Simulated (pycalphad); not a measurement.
CALPHAD calculation (pycalphad, COST 507 light-alloy database (1999)), 1 atm. These are 1990s assessments: newer ones move some temperatures and phases. Phase fractions are per mole of atoms.

Task: Give the equilibrium state of Al-6.38Zn-0.42Sn (at.%) at 700 K.

Result: fcc, fraction 0.993, with 6.3 Zn, 0.05 Sn at.%; liquid, fraction 0.007, with 25.3 Zn, 56.6 Sn at.%.

Task: Give the equilibrium state of Al-6.38Zn-0.42Sn (at.%) at 420 K.

Result: fcc, fraction 0.963, with 3.3 Zn, <0.01 Sn at.%; hcp (Zn), fraction 0.032, with 99.70 Zn, 0.02 Sn at.%; bct (Sn), fraction 0.004, with 0.44 Zn, 99.24 Sn at.%.
